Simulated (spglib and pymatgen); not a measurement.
```yaml
crystal:
  lattice:
    - [0.00000, 4.09521, 4.09521]
    - [4.09521, 0.00000, 4.09521]
    - [4.09521, 4.09521, 0.00000]
  atoms:
    - { symbol: Fe, position: [0.00000, 0.00000, 0.00000] }
    - { symbol: Fe, position: [0.25000, 0.25000, 0.25000] }
    - { symbol: Ni, position: [0.62500, 0.62500, 0.12500] }
    - { symbol: Ni, position: [0.62500, 0.12500, 0.62500] }
    - { symbol: Ni, position: [0.62500, 0.62500, 0.62500] }
    - { symbol: Ni, position: [0.12500, 0.62500, 0.62500] }
    - { symbol: O, position: [0.84929, 0.38357, 0.38357] }
    - { symbol: O, position: [0.86643, 0.86643, 0.40071] }
    - { symbol: O, position: [0.38357, 0.84929, 0.38357] }
    - { symbol: O, position: [0.86643, 0.86643, 0.86643] }
    - { symbol: O, position: [0.38357, 0.38357, 0.38357] }
    - { symbol: O, position: [0.86643, 0.40071, 0.86643] }
    - { symbol: O, position: [0.38357, 0.38357, 0.84929] }
    - { symbol: O, position: [0.40071, 0.86643, 0.86643] }
```

Q: Convert this structure to an XYZ file.

A: 
```xyz
14
Lattice="0.0000 4.0952 4.0952 4.0952 0.0000 4.0952 4.0952 4.0952 0.0000" Properties=species:S:1:pos:R:3 pbc="T T T"
Fe     0.0000     0.0000     0.0000
Fe     2.0476     2.0476     2.0476
Ni     3.0714     3.0714     5.1190
Ni     3.0714     5.1190     3.0714
Ni     5.1190     5.1190     5.1190
Ni     5.1190     3.0714     3.0714
O      3.1416     5.0488     5.0488
O      5.1892     5.1892     7.0964
O      5.0488     3.1416     5.0488
O      7.0964     7.0964     7.0964
O      3.1416     3.1416     3.1416
O      5.1892     7.0964     5.1892
O      5.0488     5.0488     3.1416
O      7.0964     5.1892     5.1892
```

The structure is the DFT-relaxed one (GGA, GGA+U or r2SCAN) of Materials Project entry mp-640147. Worked out with spglib and pymatgen to 0.01 Å.
